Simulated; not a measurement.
# Ca2ZnSbN (built on the sites of a database entry of Ca2ZnN2): following an unstable mode

Wanted: the energy along a soft mode of Ca2ZnSbN (built on the sites of a database entry of Ca2ZnN2) and the structure at the end.

Main program and level: unnamed code; DFT PBEsol, scalar-relativistic, plane waves, PAW.

Report form: the programs' logs are mostly left out.

The structure was built from a prototype and need not be the compound's stable phase.

In doubt: the program warns that the response may not be converged on this k-mesh (step 8), which bears on the force constants and all frequencies.

## Step 1: The starting structure

The structure is tetragonal, space group I4mm (No. 107). Conventional cell: a = 4.119 Å, b = 4.119 Å, c = 14.540 Å, α = 90.00°, β = 90.00°, γ = 90.00°. Nearest to Ca lie 1 N at 2.27 Å. Nearest to Ca lie 4 N at 2.91 Å. Zn has 1 N at 1.80 Å nearest. Nearest to N lie 1 Zn at 1.80 Å and 5 Ca at 2.27 to 2.91 Å. Nearest to Sb lie 1 Zn at 2.43 Å. Farther neighbours and most contacts between anions are not listed.

## Step 2: Linear response at the zone centre

The cell comes from relaxations at this level that are not shown. The zone centre is the only wavevector solved here; it holds the modes that light can see, as far as symmetry allows. No field response is asked, since the mesh shows no gap.

File input.yaml:

```yaml
crystal:
  lattice:
    - [-2.0595251931, 2.0595251931, 7.270096766]
    - [2.0595251931, -2.0595251931, 7.270096766]
    - [2.0595251931, 2.0595251931, -7.270096766]
  atoms:
    - { symbol: Ca, position: [0.3082341553, 0.3082341553, 0.0] }
    - { symbol: Ca, position: [0.6510548617, 0.6510548617, 0.0] }
    - { symbol: Zn, position: [0.0278867055, 0.0278867055, 0.0] }
    - { symbol: "N", position: [0.1519404615, 0.1519404615, 0.0] }
    - { symbol: Sb, position: [0.860883816, 0.860883816, 0.0] }
kpoints:
  mp_grid: { grid: [12, 12, 12] }
hamiltonian:
  xc: pbesol
scf:
  occupations: { method: methfessel_paxton, width: 0.2 }
output:
  eigenvalues: true
phonons:
  method: dfpt
```

The run is started by

```bash
> dft run input.yaml --threads 8 --pin off --max-ram 14336MiB --backend cpu --events-out ev --progress --plain --runs-dir out
```

Elapsed: 6.7 min, on 8 threads of Arm Neoverse V1, shared host; peak memory 4.2 GiB; 51 min of CPU time.

Numbers from this step:

```yaml
volume_per_atom: 24.67 Å³
gap_on_the_k_mesh: 0 eV
sum_rule_residual_before_enforcement: 1.35e-4 eV/Å²
point_group: 4mm
highest_optical_mode_at_the_zone_centre_no_lo_to_term: 719.1 cm⁻¹
lowest_optical_zone_centre_mode: -160.5 cm⁻¹
```

Patterns of degenerate modes are one choice out of their space. Modes at Γ, with each element's share of the kinetic energy (negative means imaginary):

```tsv
mode	frequency (cm⁻¹)	symmetry	Ca %	Zn %	N %	Sb %
1	-160.5	E	37	2	61	0
2	-160.5	E	37	2	61	0
3	0.0	acoustic	28	23	5	43
4	0.0	acoustic	28	23	5	43
5	0.0	acoustic	28	23	5	43
6	51.3	E	19	40	3	37
7	51.3	E	19	40	3	37
8	140.8	E	34	35	29	2
9	140.8	E	34	35	29	2
10	174.6	A1	82	1	0	16
11	201.4	A1	68	3	2	27
12	239.8	E	81	0	2	17
13	239.8	E	81	0	2	17
14	283.0	A1	20	61	6	13
15	719.1	A1	1	11	88	0
```

Displacements in mode 1 (-160.5 cm⁻¹), the largest set to 1:
```
Ca1  0.01  0.00  0.00
Ca2 -0.46  0.00  0.00
Zn3  0.08  0.00  0.00
N4   1.00  0.00  0.00
Sb5 -0.01  0.00  0.00
```

Displacements in mode 14 (283.0 cm⁻¹), the largest set to 1:
```
Ca1  0.00  0.00 -0.72
Ca2  0.00  0.00 -0.11
Zn3  0.00  0.00  1.00
N4   0.00  0.00  0.65
Sb5  0.00  0.00 -0.34
```

Before it was imposed, the acoustic sum rule was missed by 1.4e-4 eV/Å². Small misses are needed for a sound result but don't prove that mesh and cutoff are converged. The lowest optical mode is imaginary, 160.5i cm⁻¹, so the energy falls along it.

## Step 3: The mode frozen in, largest atomic shift 0 Å

The mode followed lies at Γ with frequency 160.5i cm⁻¹ and is 2-fold degenerate, the softest among the wavevectors solved. At small amplitude the distorted cell has space group no. 8 by a symmetry search on the positions. The undistorted cell that holds it gives the zero of energy on the same k mesh.

Edit input.yaml of step 2 so:

```diff
@@ -18,4 +18,4 @@
 output:
+  forces: true
+  stress: true
   eigenvalues: true
-phonons:
-  method: dfpt
```

It took 11 s on 8 threads; peak memory 0.82 GiB; 82 s of CPU time.

Numbers from this step:

```yaml
pressure: -0.001649 GPa
energy_from_the_undistorted_cell: 0 meV/atom
```

The run ends at a pressure of 0.00 GPa, with forces up to 8.9e-4 eV/Å.

## Step 4: The mode frozen in, largest atomic shift 0.32 Å

The atoms are moved along the unstable eigenvector, the largest shift by 0.32 Å, with the cell fixed.

input.yaml, the sections that differ from step 3:

```yaml
crystal:
  lattice:
    - [-2.0595251931, 2.0595251931, 7.270096766]
    - [2.0595251931, -2.0595251931, 7.270096766]
    - [2.0595251931, 2.0595251931, -7.270096766]
  atoms:
    - { symbol: Ca, position: [0.3074845855, 0.3074845855, -0.0014991395] }
    - { symbol: Ca, position: [0.6764473439, 0.6764473439, 0.0507849644] }
    - { symbol: Zn, position: [0.0237673984, 0.0237673984, -0.0082386143] }
    - { symbol: "N", position: [0.0970068849, 0.0970068849, -0.1098671532] }
    - { symbol: Sb, position: [0.8613037919, 0.8613037919, 0.0008399518] }
# kpoints, hamiltonian, scf, output: as in step 3
```

Run time: 30 s. Hardware: 8 threads; peak memory 1.6 GiB; 3.9 min of CPU time.

Numbers from this step:

| Quantity | Value |
| --- | --- |
| pressure | 0.2566 GPa |
| energy from the undistorted cell | -14.41 meV/atom |

The energy, extrapolated to zero smearing, is -14.41 meV/atom against the undistorted cell.

The run ends at a pressure of 0.26 GPa, with forces up to 0.40 eV/Å.

## Step 5: Energy along the mode, all amplitudes (two of the runs are shown above)

An imaginary frequency means negative curvature, so the energy should fall and then rise again as anharmonic terms take over.

This step gave:

| Quantity | Value |
| --- | --- |
| depth at the lowest point sampled | 14.41 meV/atom |
| largest atomic shift at that point | 0.32 Å |

The energy from the parent by largest shift of an atom, one sign:

```tsv
largest shift of an atom, one sign (Å)	energy from the parent (meV/atom)
0.000	0
0.040	-0.347
0.080	-1.37
0.140	-4.00
0.220	-8.87
0.320	-14.4
0.450	-10.1
0.600	46.2
```

Displacement at unit largest shift by atom:

```tsv
atom	x (Å)	y (Å)	z (Å)	size
Ca1	-0.010	-0.010	0.000	0.014
Ca2	0.327	0.327	0.000	0.462
Zn3	-0.053	-0.053	0.000	0.075
N4	-0.707	-0.707	0.000	1.000
Sb5	0.005	0.005	0.000	0.007
```

The lowest of the steps tried is at 0.32 Å, 14.4 meV/atom below the parent; the bottom of the well need not coincide with a step.

## Step 6: Relaxing from the distorted cell

Starting from the lowest point found, all atoms and the cell are let go, so that strain and other modes of the same symmetry can join in.

Edit input.yaml of step 4 so:

```diff
@@ -21 +21,10 @@
   eigenvalues: true
+  write_density: true
+  write_potential: true
+  elf: true
+  volumetric_format: npy
+relax:
+  adjacent_minimum: "off"
+  f_tol: 0.002
+  max_steps: 120
+  cell: { stress_tol: 0.03 }
```

The job ended after 16 min (8 threads; peak memory 2.1 GiB).

Step by step:

```tsv
step	energy less that of the first step (eV)	largest force component (eV/Å)	pressure (GPa)	volume (Å³)
1	0.0000	0.3612	0.26	123.35
2	-0.0315	0.2099	-0.94	129.72
3	-0.0612	0.3054	0.08	128.32
4	-0.1093	0.3717	-0.24	127.93
5	-0.2024	0.4571	-0.65	126.09
6	-0.3458	0.5698	-0.93	122.21
7	-0.5062	0.3533	-0.42	117.46
8	-0.5331	0.2457	0.53	112.96
9	-0.5369	0.4250	0.10	114.21
10	-0.5700	0.0362	0.11	113.38
11	-0.5760	0.0565	0.04	114.20
12	-0.5754	0.1199	-0.07	114.58
13	-0.5770	0.0259	0.04	114.40
14	-0.5771	0.0066	0.00	114.68
15	-0.5770	0.0098	0.01	114.70
16	-0.5770	0.0014	0.00	114.71
17*	-0.5934	0.0035	0.17	114.71
18	-0.5944	0.0160	0.01	115.40
19	-0.5945	0.0061	0.00	115.44
20	-0.5945	0.0026	0.00	115.45
21	-0.5945	0.0005	0.00	115.44
22*	-0.5951	0.0005	0.01	115.44
```

Relaxation steps marked * repeat the geometry before them on a plane-wave basis chosen anew for their cell, so energy and pressure can jump there. Relaxation steps 12, 15 were tried and not accepted.

Forces are held to the 2 operations that the run works with; a distortion that breaks them can't arise in this run.

```tsv
cell as run	before	after	change
a (Å)	7.832	7.325	-6.5 %
b (Å)	7.832	7.325	-6.5 %
c (Å)	7.832	8.192	+4.6 %
α (°)	149.51	148.89	-0.4 %
β (°)	149.51	148.89	-0.4 %
γ (°)	43.66	46.75	+7.1 %
volume (Å³/atom)	24.67	23.09	-6.4 %
```

The atoms that moved most (Å, as changes of fractional coordinates times the final cell):

```tsv
atom	dx	dy	dz	length
Sb5	0.527	0.527	0.280	0.796
N4	-0.346	-0.346	-0.013	0.489
Zn3	-0.299	-0.299	-0.009	0.423
Ca1	0.255	0.255	0.003	0.361
Ca2	-0.138	-0.138	-0.260	0.325
```

Final coordinates:

```
Ca Zn N Sb
1.0
    -2.81733    1.29289    6.63668
     1.29289   -2.81733    6.63668
     2.92778    2.92778   -7.06853
Ca Zn N Sb
2 1 1 1
Direct
  0.37203 0.37203 0.11928
  0.61462 0.61462 0.97154
  0.94761 0.94761 0.85006
  0.00864 0.00864 0.72611
  0.02309 0.02309 0.26503
```

Numbers from this step:

```
pressure          : 0.007335 GPa
volume per atom   : 23.09 Å³
gap on the k-mesh : 0.5813 eV
```

ELF in the ac plane of the cell as run, not the conventional one, at fractional y = 0.009, with atoms of N and Sb within 0.2 Å of it. It is the smooth field of the valence electrons, not physical close to the nuclei.

Ten even steps from '0' (0.00) to '9' (0.82), each cell a mean:
```
00247874101577656520
02589962002576664200
25899730013555542000
68899410012334321002
75895100012223221127
36961000122222221377
69720012332222223784
97300135543222237977
73013567653222369999
31246777752123589997
12576667642124799862
36654567531135776311
66433466411134432114
53113565211122110146
20014653100100001575
00035642100000025752
00356422100000157520
02554322100001586300
35532222110014874201
54322233210137853224
42122344311258743345
10123665311378644553
```
Columns run along a (7.3 Å), rows up along c (8.2 Å). Atoms in or near the plane, at fractional coordinates: N at (0.01, 0.73), Sb at (0.02, 0.27).

Valence density in the ac plane of the cell as run, not the conventional one, at fractional y = 0.009, with atoms of N and Sb within 0.2 Å of it. It is the smooth field of the valence electrons, not physical close to the nuclei.

Values in e/Å³, 12 rows by 16 columns, each cell a mean:
```
10  2  1  0  0  0  0  0  0  0  0  0  0  0  1  9
 2  1  1  1  0  0  0  0  0  0  0  0  0  2 10 11
 3  3  1  0  0  0  0  0  0  0  0  0  1  2  2  1
 3  1  0  0  0  0  0  0  0  0  0  0  0  1  2  3
 1  0  0  0  0  0  0  0  0  0  0  0  0  1  2  2
 0  0  0  0  0  0  0  0  0  0  0  0  0  1  0  0
 0  0  1  1  1  0  0  0  0  0  0  0  0  0  0  0
 1  5  5  1  0  0  0  0  0  0  0  0  0  0  0  0
14 11  3  0  0  0  0  0  0  0  0  0  0  0  1  4
 9  2  0  0  0  0  0  0  0  0  0  0  0  1  4 12
 1  0  0  0  0  0  0  0  0  0  0  0  1  2  3  2
 2  2  1  0  0  0  0  0  0  0  0  0  1  1  1  1
```
Columns run along a (7.3 Å), rows up along c (8.2 Å). Atoms in or near the plane, at fractional coordinates: N at (0.01, 0.73), Sb at (0.02, 0.27).

Electrostatic potential energy in the ac plane of the cell as run, not the conventional one, at fractional y = 0.009, with atoms of N and Sb within 0.2 Å of it. With pseudopotentials it is smooth inside the atoms' cores, unlike the true potential.

Ten even steps from '0' (-34 eV) to '9' (11 eV), each cell a mean:
```
01489999999999888851
03789999999999998510
36658999999999996100
52049999999999973003
10179999999999852245
00599999999999744561
04999999999998767720
59999999999999898400
99999999999999998337
99999889999999998789
99987778999999999999
99865579999999999999
87433589999999999999
64333699999999999998
33335899999999999986
33347999999999999863
33479999999999999633
34689999999999997433
46888999999999985333
77667999999999964334
64358999999999854457
21269999999999866775
```
Columns run along a (7.3 Å; values clipped at the 3rd and 97th percentile), rows up along c (8.2 Å). Atoms in or near the plane, at fractional coordinates: N at (0.01, 0.73), Sb at (0.02, 0.27).

The distorted start has space group Cm; the relaxation ends in Cm.

## Step 7: The new phase in its own primitive cell

The relaxed structure is symmetrised, reduced to its primitive cell and relaxed tightly, as its phonons need.

File input.yaml:

```yaml
crystal:
  lattice:
    - [3.0928681282, -2.9063692592, 0.0]
    - [3.0928681282, 2.9063692592, 0.0]
    - [-1.0988106825, 0.0, 6.4211518539]
  atoms:
    - { symbol: Ca, position: [0.7472449909, 0.7472449909, 0.3752100015] }
    - { symbol: Ca, position: [0.3569139494, 0.3569139494, 0.7422893887] }
    - { symbol: Zn, position: [0.902450214, 0.902450214, 0.9548365285] }
    - { symbol: "N", position: [0.7174631131, 0.7174631131, 0.7088184652] }
    - { symbol: Sb, position: [0.2419377372, 0.2419377372, 0.2188456161] }
kpoints:
  mp_grid: { grid: [8, 8, 6] }
hamiltonian:
  xc: pbesol
scf:
  occupations: { method: fixed }
output:
  forces: true
  stress: true
  eigenvalues: true
relax:
  adjacent_minimum: "off"
  f_tol: 0.001
  max_steps: 60
  cell: { stress_tol: 0.01 }
```

It took 45 s on 8 threads; peak memory 0.78 GiB.

Little changed from the start: no atom moved by 0.005 Å and no cell edge by 0.1 %.

Numbers from this step:

| Property | Result |
| --- | --- |
| pressure | 6.21e-4 GPa |
| gap on the k-mesh | 0.5843 eV |
| volume per atom | 23.10 Å³ |
| direct gap on mesh | 0.7730 eV |

The largest force component left is 0.53 meV/Å and the pressure is 0.001 GPa, within the tolerances set. The cell now holds 23.10 Å³/atom.

## Step 8: Modes of the new phase, k-mesh 8×8×6, occupations fixed

A relaxed structure may still be a saddle point, so its zone-centre modes are computed. The response to a homogeneous field gives the Born charges and the dielectric tensor.

File input.yaml:

```yaml
crystal:
  lattice:
    - [3.0942667233, -2.9083957414, -4.53596e-05]
    - [3.0942667233, 2.9083957414, -4.53596e-05]
    - [-1.0994017365, 0.0, 6.4178707707]
  atoms:
    - { symbol: Ca, position: [0.7470706175, 0.7470706175, 0.3750689309] }
    - { symbol: Ca, position: [0.3570061021, 0.3570061021, 0.742332592] }
    - { symbol: Zn, position: [0.902754383, 0.902754383, 0.9546331566] }
    - { symbol: "N", position: [0.7172960092, 0.7172960092, 0.708849123] }
    - { symbol: Sb, position: [0.2418828928, 0.2418828928, 0.2191161975] }
kpoints:
  mp_grid: { grid: [8, 8, 6] }
hamiltonian:
  xc: pbesol
scf:
  occupations: { method: fixed }
output:
  eigenvalues: true
phonons:
  method: dfpt
  dielectric: true
  rigid_motions: translations
```

Wall time 5.4 min (8 threads); peak memory 4.7 GiB.

This step gave:

| Quantity | Value |
| --- | --- |
| sum-rule residual before enforcement | 1.53e-4 eV/Å² |
| miss of the charge sum rule | 0.01173 e |
| estimated error of the dielectric tensor | 0.1912 |
| estimated error of the Born charges | 0.09208 e |
| point group | m |
| highest optical mode at the zone centre (no LO-TO term) | 703.5 cm⁻¹ |
| lowest optical zone-centre mode | -136.5 cm⁻¹ |
| mean high-frequency dielectric constant | 9.728 |
| largest Born charge (third of the trace) | -3.276 e |
| top of the zone-centre spectrum with the field | 753.0 cm⁻¹ |

Patterns of degenerate modes are one choice out of their space. The modes at Γ (shares of kinetic energy by element, %) (negative means imaginary):

```tsv
mode	frequency (cm⁻¹)	symmetry	Ca %	Zn %	N %	Sb %
1	-136.5	A''	36	1	61	2
2	0.0	acoustic	28	23	5	43
3	0.0	acoustic	28	23	5	43
4	0.0	acoustic	28	23	5	43
5	21.9	A''	7	52	9	33
6	78.6	A'	8	46	1	45
7	134.9	A'	55	20	10	16
8	137.7	A'	87	6	4	3
9	148.7	A'	76	7	1	15
10	152.1	A''	47	24	23	7
11	213.3	A'	45	22	5	27
12	216.1	A''	82	0	2	16
13	274.0	A'	48	36	9	7
14	403.8	A'	23	4	73	0
15	703.5	A'	1	12	87	0
```

High-frequency dielectric tensor, which the program warns is not settled by the k meshes in reach. Tensor:

```tsv
	x	y	z
x	10.33	0	0.525
y	0	10.15	0
z	0.525	0	8.698
```

Optical modes at the zone centre, without and with the macroscopic field of the longitudinal modes; each column is sorted by frequency, so a row need not hold one and the same mode. Modes with and without the field, by row:

```tsv
rank among optical modes	no field (cm⁻¹)	q along (1, 0, 0) (cm⁻¹)	q along (0, 1, 0) (cm⁻¹)	q along (0, 0, 1) (cm⁻¹)
1	-136.5	-136.5	8.1	-136.5
2	21.9	21.9	60.6	21.9
3	78.6	82	78.6	82.1
4	134.9	135.7	134.9	135.1
5	137.7	146.8	137.7	137.8
6	148.7	152.1	148.7	152.1
7	152.1	160.5	152.8	174.6
8	213.3	216.1	213.3	213.4
9	216.1	218.1	236.2	216.1
10	274	276.6	274	274.1
11	403.8	430.2	403.8	415.1
12	703.5	710	703.5	753
```

Born charge (rows field, columns displacement) (e), principal values of the symmetric part by kind of site:

```tsv
atom	atoms with these values	low	middle	high	mean
Ca1	1	1.75	2.33	2.50	2.19
Ca2	1	2.27	2.27	2.70	2.41
Zn3	1	0.76	1.30	2.31	1.46
N4	1	-4.56	-2.76	-2.50	-3.28
Sb5	1	-3.18	-2.82	-2.37	-2.79
```

In full for Ca1:

```
 2.46  0.00  0.14
 0.00  1.75  0.00
-0.28  0.00  2.36
```

Transverse modes; imaginary modes are left out. Infrared lines, with heights relative to the strongest:

```tsv
position (cm⁻¹)	label	relative intensity
22	A''	0.1
79	A'	2.9
135	A'	3.8
138	A'	7.5
149	A'	14
152	A''	0.2
213	A'	2.9
216	A''	8.8
274	A'	2.4
404	A'	45
704	A'	100
```

Before it was imposed, the acoustic sum rule was missed by 1.5e-4 eV/Å² and the charge sum rule by 0.012 e. Small misses are needed for a sound result but don't prove that mesh and cutoff are converged. The lowest optical mode is imaginary, 136.5i cm⁻¹, so the energy falls along it.

The log warns of the k mesh: “the force constants stand on the 8×8×6 k-mesh, whose period is 9.57 times the interband length at k = (0.0000, 0.0000, 0.0000), direct gap 0.773 eV, under 14: take them and everything formed from them as unconverged”.

## Step 9: Results

```json
{
  "unstable mode of the parent": "q = (0, 0, 0), 160i cm⁻¹",
  "depth at the lowest point sampled": "14.4 meV/atom",
  "largest atomic shift at that point": "0.32 Å",
  "space group reached (within 0.01 Å)": "Cm",
  "energy gained over the parent (first relaxation, on the mesh of the frozen mode)": "133 meV/atom",
  "volume per atom, phase reached": "23.1 Å³",
  "gap on the k-mesh, phase reached": "0.584 eV",
  "lowest optical zone-centre mode, phase reached": "-136 cm⁻¹",
  "highest optical mode at the zone centre (no LO-TO term), phase reached": "704 cm⁻¹"
}
```

In words: Along this mode the structure falls into Cm, 133 meV/atom below the parent. At the parent's cell the well is 14.41 meV/atom deep on the steps tried, with its lowest point at a shift of 0.32 Å. Relaxing atoms and cell changes the gain by +118.95 meV/atom against the lowest step (energies at zero smearing). Most of the total comes from this relaxation. The new phase still has an imaginary mode at the zone centre of its cell, so it is a saddle point on the way to a lower structure. Each path keeps the symmetry of its pattern, so a lower phase may lie along a pattern not tried. With the field response the log warns that the k mesh is coarse for the force constants too, so the frequencies may not be converged. With no gap, or one that is small against the smearing, the frequencies hang on the k mesh and the smearing, most of all near Kohn anomalies. In at least one run the field response is not settled by the k meshes in reach, so its dielectric tensor, Born charges and longitudinal modes are rough. Spin-orbit coupling is left out, which can matter for the heavy elements here. The starting cell was built on a prototype and not taken from a measurement, so the phase need not exist.

[Logs are printed without paths, hosts, clocks, repeated set-up lines and the standing remarks that a program may print on its own settings, such as how far it seeks lower states.]

[Hosts, paths, dates, database ids (printed as entryN), source tags and the programs' standing remarks are cut or masked in the printed files.]
